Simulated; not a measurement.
# Rb2GeBr5Cl (vacancy-ordered double perovskite-derived) (I4mm): converging the G0W0 gap

How do accuracy and time trade against each other in G0W0 on Rb2GeBr5Cl (vacancy-ordered double perovskite-derived) (I4mm)?

Method: G0W0 on PBE, plane waves, PAW; PAW set soft_1.

## Step 1: Starting point

It takes space group I4mm (No. 107, tetragonal). The conventional cell has a = 7.591 Å, b = 7.591 Å, c = 10.698 Å, α = 90.00°, β = 90.00°, γ = 90.00°. Nearest to Rb lie 10 Br at 3.79 to 3.80 Å and 2 Cl at 3.81 Å. Nearest to Ge lie 1 Cl at 2.34 Å and 5 Br at 2.52 to 2.53 Å. Cl has 1 Ge at 2.34 Å and 4 Rb at 3.81 Å nearest. Br has 1 Ge at 2.52 Å and 4 Rb at 3.79 to 3.80 Å nearest. Nearest to Br lie 1 Ge at 2.53 Å and 4 Rb at 3.80 Å. It derives from Rb2GeCl6. Farther neighbours and most contacts between anions are not listed.

The structure was relaxed with PBE. The runs that relaxed it are not among those shown.

## Step 2: 392 empty bands, screening to 68 eV

Now the one-shot GW correction: screening in the RPA, then the self-energy of the levels asked for. This step takes PAW set soft_1 files.

input.yaml reads:

```yaml
crystal:
  lattice:
    - [-3.7952591035, 3.7952591035, 5.3487544708]
    - [3.7952591035, -3.7952591035, 5.3487544708]
    - [3.7952591035, 3.7952591035, -5.3487544708]
  atoms:
    - { symbol: Rb, position: [0.2488435513, 0.7488435513, 0.5] }
    - { symbol: Rb, position: [0.7488435513, 0.2488435513, 0.5] }
    - { symbol: Ge, position: [-0.0027443698, -0.0027443698, 0.0] }
    - { symbol: Cl, position: [0.7787045271, 0.7787045271, 0.0] }
    - { symbol: Br, position: [0.2329323172, 0.7632493297, 0.0] }
    - { symbol: Br, position: [0.7632493297, 0.2329323172, 0.0] }
    - { symbol: Br, position: [0.2339894463, 0.2339894463, 0.0] }
    - { symbol: Br, position: [0.2329323172, 0.2329323172, 0.4696829876] }
    - { symbol: Br, position: [0.7632493297, 0.7632493297, 0.5303170124] }
kpoints:
  mp_grid: { grid: [4, 4, 4] }
hamiltonian:
  xc: pbe
  pseudopotentials: { kind: paw, paw: { folder: soft_1 } }
scf:
  occupations: { method: fixed }
gw:
  n_empty_bands: 392
  ecut_chi: 68
  qp_bands: [v3, c3]
  qp_kpoints: band_edges
  screening: { model: contour_deformation }
```

Command:

```console
$ dft run input.yaml --threads 2 --pin off --max-ram 92160MiB --backend cuda --events-out ev --progress --plain --runs-dir out --devices 1 --max-vram 13GiB
```

Numbers of over 12 decimals in the logs are rounded to 6 here.

What it wrote:

```text
GPUs: using 1 of 1 available (devices: 1).
Engine: dft, x86_64-unknown-linux-gnu
Pseudopotentials: kind: paw
Pseudopotential: Rb, paw, valence charge 9, recommended cutoff 420 eV (normal), soft_1/Rb.paw
Pseudopotential: Ge, paw, valence charge 14, recommended cutoff 420 eV (normal), soft_1/Ge.paw
Pseudopotential: Cl, paw, valence charge 7, recommended cutoff 420 eV (normal), soft_1/Cl.paw
Pseudopotential: Br, paw, valence charge 7, recommended cutoff 420 eV (normal), soft_1/Br.paw
Functional definition: PBE
  parameter kappa = 0.804
  parameter beta = 0.066725
  exchange = pbe_x(kappa = kappa, mu = beta*pi^2/3)
  correlation = pbe_c(beta = beta)
device memory: the entry about to start is reckoned to put 3.1 GiB on a device that reports 50.5 GiB free (of which the cap on the GPU budget leaves the run 13.0 GiB)
GPU FFT provider: cuFFT
GPU libraries: cuBLAS 13.8.2, cuFFT 12.4.0, cuSOLVER 12.3.4
Crystal: 9 atoms, lattice volume = 308.174 Å³
Basis set: ecut = 420 eV, 5977 PW (Γ)
Bands: 46, of which v1, the nominal top of the filled ones, is band 37 counted from 1 (36 counted from 0)
Symmetry: 8 space group operations
Space group: I4mm (ITA 107), of the structure as read, at distance tolerance 6.8e-5 Å
k-points: 13 of 64 (time reversal used)
Non-local potential: Rb, projectors of the file, l = 0: 3, l = 1: 2, l = 2: 2
Non-local potential: Ge, projectors of the file, l = 0: 2, l = 1: 2, l = 2: 3, l = 3: 1
Non-local potential: Cl, projectors of the file, l = 0: 2, l = 1: 2, l = 2: 1
Non-local potential: Br, projectors of the file, l = 0: 2, l = 1: 2, l = 2: 2
PAW form: soft (Blöchl's): semilocal exchange-correlation on the pseudo side does not see the compensation charge
PAW one-centre angular grid: Rb, 110 points (default); XC on 64 Gauss nodes
PAW one-centre angular grid: Ge, 590 points (default); XC on 64 Gauss nodes
PAW one-centre angular grid: Cl, 110 points (default); XC on 64 Gauss nodes
PAW one-centre angular grid: Br, 110 points (default); XC on 64 Gauss nodes
Initial density: superposition of atomic densities (chi_scale 0.1, normalization cell, long waves kept (reshape's long-wave potential 0.00 eV rms))
Initial wavefunctions: pseudopotential atomic-orbital guess
GPU buffer pool allocated for 157464 grid points (all kernels)
GPU transforms: local potential and band sums: pruned to the plane-wave sphere, on 54×54×54
Functional: x = pbe(κ = 0.804, μ = 0.219515), c = pbe(β = 0.066725)
SCF iter   1: F=—  HF=-25838.308881 eV  |F-HF|=—  |Δ(HF+E_count)|=         —  Δρ=3.49e-2  dr2=5.77e0  ethr=3.10e-3  ⟨swp⟩=5.7  Hψ=2262  notcnv=0  defer=82
preconditioner: auto → Resta (q_TF=auto, 2.151 Å⁻¹)  ε∞=3.0  [insulator: Δε(μ)=1.265 eV  Ē_g=11.530 eV  n_scr=58 (ndim 8)  ℏωp=16.4 eV  f_vac=0.010  ε∞_Penn≈3.0]
SCF iter   2: F=—  HF=-25836.255729 eV  |F-HF|=—  |Δ(HF+E_count)|=    2.05e0  Δρ=1.59e-2  dr2=1.48e0  ethr=3.10e-3  ⟨swp⟩=2.8  Hψ=1298  notcnv=0  defer=64
SCF iter   3: F=—  HF=-25835.529827 eV  |F-HF|=—  |Δ(HF+E_count)|=   7.26e-1  Δρ=4.41e-3  dr2=1.38e-1  ethr=2.01e-3  ⟨swp⟩=3.2  Hψ=1308  notcnv=0  defer=86
SCF iter   4: F=—  HF=-25835.486430 eV  |F-HF|=—  |Δ(HF+E_count)|=   4.34e-2  Δρ=2.09e-3  dr2=2.32e-2  ethr=1.86e-4  ⟨swp⟩=3.2  Hψ=1184  notcnv=0  defer=88
SCF iter   5: F=—  HF=-25835.480793 eV  |F-HF|=—  |Δ(HF+E_count)|=   5.64e-3  Δρ=5.87e-4  dr2=1.78e-3  ethr=3.14e-5  ⟨swp⟩=2.8  Hψ=1065  notcnv=0  defer=90
SCF iter   6: F=—  HF=-25835.480820 eV  |F-HF|=—  |Δ(HF+E_count)|=   2.67e-5  Δρ=2.52e-4  dr2=2.36e-4  ethr=2.40e-6  ⟨swp⟩=2.2  Hψ=1055  notcnv=0  defer=90
SCF iter   7: F=—  HF=-25835.481112 eV  |F-HF|=—  |Δ(HF+E_count)|=   2.92e-4  Δρ=6.87e-5  dr2=2.46e-5  ethr=3.19e-7  ⟨swp⟩=2.0  Hψ=1049  notcnv=0  defer=90
SCF iter   8: F=—  HF=-25835.481140 eV  |F-HF|=—  |Δ(HF+E_count)|=   2.85e-5  Δρ=2.11e-5  dr2=2.54e-6  ethr=3.33e-8  ⟨swp⟩=2.0  Hψ=833  notcnv=0  defer=89
SCF iter   9: F=—  HF=-25835.481146 eV  |F-HF|=—  |Δ(HF+E_count)|=   5.72e-6  Δρ=7.87e-6  dr2=4.18e-7  ethr=3.43e-9  ⟨swp⟩=2.1  Hψ=913  notcnv=0  defer=89
SCF iter  10: F=-25835.481146 eV  HF=-25835.481146 eV  |F-HF|=5.44e-8  |Δ(HF+E_count)|=   3.50e-7  Δρ=2.46e-6  dr2=2.88e-8  ethr=1.35e-10  ⟨swp⟩=18.1  Hψ=3380  notcnv=0
SCF 1 converged in 10 iterations: F = -25835.481146 eV  dr2 = 2.88e-8
  greatest PAW one-centre occupation: 0.999 electrons in one spin orbital (limit 2), on the Ge atom at site 2 (counted from 0), in its partial waves of l = 2
device memory: the entry about to start is reckoned to put 3.8 GiB (of the 3.9 GiB reckoned in all, the device holds 0.1 GiB already) on a device that reports 50.6 GiB free (of which the cap on the GPU budget leaves the run 12.9 GiB)
NSCF: frozen V_eff on 13 k-points
the band table was solved once the SCF had ended and its energy, with any forces and stress, was formed, with the checks that follow a solve (2680 applications of the Hamiltonian). They found nothing against the state; the energy, forces and stress were not computed again (output.eigenvalues in the input reference)
device memory: the entry about to start is reckoned to put 4.9 GiB on a device that reports 51.6 GiB free (of which the cap on the GPU budget leaves the run 13.0 GiB)
NSCF: frozen V_eff on 13 k-points
G₀W₀ screening: q 1/13
[... further progress lines ...]
device memory: the entry about to start is reckoned to put 1.4 GiB on a device that reports 39.8 GiB free (of which the cap on the GPU budget leaves the run 13.0 GiB)
NSCF: frozen V_eff on 1 k-points
device memory: the entry about to start is reckoned to put 1.4 GiB on a device that reports 39.8 GiB free (of which the cap on the GPU budget leaves the run 13.0 GiB)
NSCF: frozen V_eff on 1 k-points
SCF converged after 10 iterations
Free energy (F): -25835.481146 eV
Harris-Foulkes:  -25835.481146 eV  (|F-HF|=5.44e-8)
Internal energy: -25835.481146 eV  (E = F + TS)
E sigma→0 (E₀):  -25835.481146 eV
Fermi energy:    2.109141 eV
--- Per-component energies (eV) ---
  E_band       = -530.362273
  E_kinetic    = 1263.293048
  E_local      = -5829.670384  (includes V_loc(G=0)·N_el)
  E_nonlocal   = 884.469559
  E_hartree    = 2271.192373
  E_xc         = -1409.939315
  E_vxc        = -982.073668  (∫ρ·V_xc dr)
  E_paw        = -19490.215686  (= ΣΔE_a)
  E_vpaw       = -408.768113  (= ΣTr[D̂ρ^β])
  E_aug_tail   = 0.000081  (compensation charges beyond the density's cutoff)
  E_ewald      = -3524.610822
  E_smearing   = -0.000000  (= −TS)
  E_closure    = 0.000000  (closes the sum)
  Σ components = -25835.481146   (vs F -25835.481146, Δ=0.00e0)
--- Band table (eV; the first three rows and the last of 13) ---
  k-point 0: bands = [... 33 lower, 1.5298, 2.0049, 2.0049, 2.1091, 2.9724, 6.7232, 7.2447, 7.2447, ... 5 higher]
  k-point 1: bands = [... 33 lower, 1.4554, 1.7059, 1.7850, 1.9926, 3.5134, 7.4281, 7.5120, 7.5526, ... 5 higher]
  k-point 2: bands = [... 33 lower, 1.3869, 1.4018, 1.4063, 1.9798, 3.9649, 7.7414, 7.9401, 8.0116, ... 5 higher]
  k-point 12: bands = [... 33 lower, 1.3704, 1.4172, 1.4172, 2.0878, 3.8870, 7.7156, 7.7156, 8.2267, ... 5 higher]
--- G₀W₀: contour deformation, 7 samples at zero and on the imaginary axis and 4 off it, 64 q-points, 392 empty bands' worth ---
  eigenvalues of the whole cell's RPA ε∞ on this k-mesh (on a slab, of 1 + 4πα/V) = 3.0675, 3.1919, 3.1919; static W/v taken at q = 0 is 0.317469
  bands read: the sum over 429 bands ends inside a degenerate multiplet in 1 slot, whose members it reads at an even weight; the widest, k=12: bands 429 to 430 (counted from 1) at 1/2 each
  gw.qp_kpoints: band_edges: 13 of 13 stored k-points solved, in 1 pass; an edge of the gap read off the rows below is read off those points alone
    ik  band        ε_KS         Σx   Σc(E_QP)       V_xc       Z   E_QP_lin       E_QP  E_QP is
     0    35      2.0049   -20.1589     2.7882   -16.3474  0.7551     0.9368     0.9817  root
     0    36      2.0049   -20.1589     2.7882   -16.3474  0.7551     0.9368     0.9817  root
     0    37      2.1091   -20.1180     2.7162   -16.3691  0.7597     1.0335     1.0765  root
     0    38      2.9724   -11.5660    -2.2230   -14.6933  0.7873     3.8922     3.8766  root
     0    39      6.7232    -4.3573    -3.2471    -8.1095  0.8377     7.2348     7.2283  root
     0    40      7.2447    -8.1661    -3.6237   -12.7548  0.7861     8.2390     8.2097  root
     1    35      1.7059   -19.7166     2.8591   -15.8056  0.7494     0.5976     0.6540  root
     1    36      1.7850   -19.6141     2.7819   -15.7693  0.7537     0.6676     0.7222  root
     1    37      1.9926   -20.1314     2.7915   -16.3155  0.7548     0.9230     0.9682  root
     1    38      3.5134   -12.3831    -2.3651   -15.7440  0.7806     4.5356     4.5091  root
     1    39      7.4281    -4.9630    -3.2974    -8.8309  0.8247     8.0064     7.9986  root
     1    40      7.5120    -8.6204    -3.7605   -13.3915  0.7767     8.5623     8.5227  root
     2    35      1.4018   -19.1625     2.9175   -15.1478  0.7447     0.2280     0.3045  root
     2    36      1.4063   -19.3449     2.6256   -15.7531  0.7458     0.3924     0.4401  root
     2    37      1.9798   -20.1042     2.7951   -16.2836  0.7546     0.9086     0.9542  root
     2    38      3.9649   -12.9027    -2.6132   -16.6212  0.7723     5.1221     5.0703  root
     2    39      7.7414    -8.8475    -3.9143   -13.8057  0.7682     8.8375     8.7853  root
     2    40      7.9401    -8.0758    -3.9351   -13.0051  0.7679     8.9852     8.9343  root
     3    35      1.8639   -19.9140     2.7730   -16.1193  0.7527     0.7948     0.8422  root
     3    36      1.8917   -19.9630     2.7853   -16.1495  0.7533     0.8159     0.8636  root
     3    37      1.9733   -19.9439     2.7385   -16.1647  0.7571     0.8863     0.9326  root
     3    38      3.3728   -12.1743    -2.3230   -15.4696  0.7825     4.3678     4.3451  root
     3    39      7.0332    -7.7977    -3.5514   -12.2465  0.7981     7.9616     7.9306  root
     3    40      7.2640    -4.8376    -3.2934    -8.6953  0.8262     7.8355     7.8283  root
[...]
11    39      7.5580    -8.5230    -3.7608   -13.2498  0.7761     8.5635     8.5239  root
    11    40      7.8894    -8.9937    -3.9993   -14.0496  0.7625     9.0074     8.9460  root
    12    35      1.4172   -19.3473     2.7543   -15.5667  0.7472     0.3353     0.3909  root
    12    36      1.4172   -19.3473     2.7543   -15.5667  0.7472     0.3353     0.3909  root
    12    37      2.0878   -20.0586     2.7174   -16.3067  0.7593     1.0097     1.0533  root
    12    38      3.8870   -12.8829    -2.5766   -16.5607  0.7733     5.0357     4.9883  root
    12    39      7.7156    -8.9119    -3.8912   -13.8466  0.7693     8.8102     8.7590  root
    12    40      7.7156    -8.9119    -3.8912   -13.8466  0.7693     8.8102     8.7590  root
```

The job ended after 46 s (1 × NVIDIA H100 80GB HBM3 (shared by 6 runs) with 2 threads of AMD EPYC 7R13 (Zen 3), shared host; peak memory 2.3 GiB).

Numbers from this step:

```yaml
bands_summed: 429
rpa_eps_infinity_on_this_mesh_eigenvalues: 3.068, 3.192, 3.192
plane_waves_in_the_screening_matrix: 395
q_points_in_the_mesh: 64
g0w0_gap_on_the_mesh: 2.800 eV
k_of_the_valence_top: 0, 0, 0
k_of_the_conduction_bottom: 0, 0, 0
starting_gap_on_the_mesh: 0.8633 eV
z_at_the_valence_top: 0.7597
z_at_the_conduction_bottom: 0.7873
least_direct_g0w0_gap_on_the_computed_points: 2.800 eV
```

The gap on the mesh goes from 0.86 eV to 2.80 eV, a correction of +1.94 eV. Between the two edge states, bare exchange in place of the xc potential would open the gap by 6.88 eV, and correlation takes back 4.94 eV.

## Step 3: 1551 empty bands, screening to 170 eV

Another rung: the empty bands reach about as high as the screening cutoff, so the two stay in balance.

Edit input.yaml of step 2 so:

```diff
@@ -23,4 +23,4 @@
 gw:
-  n_empty_bands: 392
-  ecut_chi: 68
+  n_empty_bands: 1551
+  ecut_chi: 170.0
   qp_bands: [v3, c3]
```

What it wrote:

```text
GPUs: using 1 of 1 available (devices: 1).
[...]
GPU FFT provider: cuFFT
GPU libraries: cuBLAS 13.8.2, cuFFT 12.4.0, cuSOLVER 12.3.4
Crystal: 9 atoms, lattice volume = 308.174 Å³
Basis set: ecut = 420 eV, 5977 PW (Γ)
Bands: 46, of which v1, the nominal top of the filled ones, is band 37 counted from 1 (36 counted from 0)
[... 1 set-up line left out ...]
[...]
k-points: 13 of 64 (time reversal used)
[...]
GPU buffer pool allocated for 157464 grid points (all kernels)
[...]
SCF iter   1: F=—  HF=-25838.308881 eV  |F-HF|=—  |Δ(HF+E_count)|=         —  Δρ=3.49e-2  dr2=5.77e0  ethr=3.10e-3  ⟨swp⟩=5.7  Hψ=2262  notcnv=0  defer=82
[...]
SCF iter  10: F=-25835.481146 eV  HF=-25835.481146 eV  |F-HF|=5.44e-8  |Δ(HF+E_count)|=   3.50e-7  Δρ=2.46e-6  dr2=2.88e-8  ethr=1.35e-10  ⟨swp⟩=18.1  Hψ=3380  notcnv=0
SCF 1 converged in 10 iterations: F = -25835.481146 eV  dr2 = 2.88e-8
[...]
NSCF: frozen V_eff on 13 k-points
[...]
G₀W₀ screening: q 1/13
[... further progress lines ...]
[...]
SCF converged after 10 iterations
Free energy (F): -25835.481146 eV
[...]
Internal energy: -25835.481146 eV  (E = F + TS)
E sigma→0 (E₀):  -25835.481146 eV
Fermi energy:    2.109141 eV
[...]
--- Band table (eV; the first three rows and the last of 13) ---
  k-point 0: bands = [... 33 lower, 1.5298, 2.0049, 2.0049, 2.1091, 2.9724, 6.7232, 7.2447, 7.2447, ... 5 higher]
[...]
0    40      7.2447    -8.1661    -3.9132   -12.7548  0.7808     7.9317     7.9201  root
     1    35      1.7059   -19.7166     2.5055   -15.8056  0.7461     0.1872     0.3004  root ?
     1    36      1.7850   -19.6141     2.4225   -15.7693  0.7505     0.2540     0.3628  root ?
     1    37      1.9926   -20.1314     2.4003   -16.3155  0.7512     0.4890     0.5770  root
     1    38      3.5134   -12.3831    -2.7981   -15.7440  0.7760     4.0827     4.0760  root
[...]
2    35      1.4018   -19.1625     2.6037   -15.1478  0.7419    -0.1573    -0.0092  root ?
     2    36      1.4063   -19.3449     2.2810   -15.7531  0.7419    -0.0046     0.0955  root ?
[...]
4    35      1.5713   -19.4805     2.4944   -15.5966  0.7440     0.0606     0.1819  root ?
     4    36      1.6379   -19.5061     2.4586   -15.6419  0.7468     0.1157     0.2324  root ?
[...]
5    36      1.7892   -19.8307     2.4172   -16.0204  0.7475     0.2942     0.3961  root ?
[...]
6    35      1.6816   -19.5909     2.4943   -15.6915  0.7463     0.1598     0.2764  root ?
[...]
11    36      1.7245   -19.7280     2.4908   -15.8363  0.7460     0.2119     0.3237  root ?
    11    37      1.8008   -19.6682     2.4249   -15.8199  0.7505     0.2695     0.3774  root ?
[...]
12    35      1.4172   -19.3473     2.4077   -15.5667  0.7440    -0.0636     0.0444  root ?
    12    36      1.4172   -19.3473     2.4077   -15.5667  0.7440    -0.0636     0.0444  root ?
    12    37      2.0878   -20.0586     2.3201   -16.3067  0.7557     0.5713     0.6560  root
    12    38      3.8870   -12.8829    -3.0234   -16.5607  0.7682     4.5541     4.5415  root
    12    39      7.7156    -8.9119    -4.2119   -13.8466  0.7659     8.4592     8.4384  root
    12    40      7.7156    -8.9119    -4.2119   -13.8466  0.7659     8.4592     8.4384  root
```

Elapsed: 5.6 min, on 1 × NVIDIA H100 80GB HBM3 (shared by 6 runs) with 2 threads; peak memory 11 GiB; 8.4 min of CPU time.

Numbers from this step:

| Quantity | Value |
| --- | --- |
| bands summed | 1588 |
| RPA ε∞ on this mesh (eigenvalues) | 3.057, 3.182, 3.182 |
| plane waves in the screening matrix | 1471 |
| q-points in the mesh | 64 |
| G0W0 gap on the mesh | 2.800 eV |
| k of the valence top | 0, 0, 0 |
| k of the conduction bottom | 0, 0, 0 |
| starting gap on the mesh | 0.8633 eV |
| Z at the valence top | 0.7560 |
| Z at the conduction bottom | 0.7830 |
| least direct G0W0 gap on the computed points | 2.800 eV |

Against the run with 4×4×4 mesh, 392 empty bands, screening to 68 eV, PAW set soft_1 files, the gap moves by +0.0003 eV.

## Step 4: Convergence and cost

Times are wall times on 1 × NVIDIA H100 80GB HBM3 (shared by 6 runs) with 2 threads of AMD EPYC 7R13 (Zen 3), shared host, good to a factor of about two.

```
 mesh           files            frequency  bands summed  cutoff (eV)  start (eV)  G0W0 (eV)     time  host memory (GiB)
4×4×4  PAW set soft_1  contour deformation           429           68       0.863      2.800     46 s                2.3
4×4×4  PAW set soft_1  contour deformation          1588          170       0.863      2.800  5.6 min                 11
```

How the two edges are built up, in eV (the quasiparticle level is the starting level plus Σx plus Σc less Vxc):

```
       run               edge  start      Σx     Σc     Vxc     Z    QP
 429 bands        valence top   2.11  -20.12   2.72  -16.37  0.76  1.08
 429 bands  conduction bottom   2.97  -11.57  -2.22  -14.69  0.79  3.88
1588 bands        valence top   2.11  -20.12   2.32  -16.37  0.76  0.68
1588 bands  conduction bottom   2.97  -11.57  -2.62  -14.69  0.78  3.48
```

## Step 5: Results

| Item | Value |
| --- | --- |
| 429 bands, 68 eV | 2.800 eV |
| 1588 bands, 170 eV | 2.800 eV |
| estimated limit in bands and cutoff | 2.80 eV |
| mesh and start | 4×4×4, PBE |

What this shows: A line in one over the bands through the two rungs gives 2.80 eV, +0.0001 eV from the top rung; with two points alone it is an unchecked estimate. The rungs stand 0.00 eV (429 bands) and 0.00 eV (1588 bands) from it. From 429 to 1588 bands the gap moves by +0.0003 eV while the time grows 7.2-fold. Σc changes by −0.40 eV at the valence top and −0.40 eV at the conduction bottom, so the levels themselves move more than the gap between them. The many-body steps are scalar-relativistic: spin-orbit coupling is not in them.

[Paths, hosts, dates, memory and timing lines, banners, echoed tables and standing remarks are left out of the program output.]

[Logs are printed without paths, hosts, clocks, repeated set-up lines and the standing remarks that a program may print on its own settings, such as how far it seeks lower states.]

[Runs of the session that timed out or met a known fault of the program may be left out.]

[Cells called generated may have been cut or substituted from an entry of the Crystallography Open Database or the Materials Project.]

[Hosts, paths, dates, database ids (printed as entryN), source tags and the programs' standing remarks are cut or masked in the printed files.]
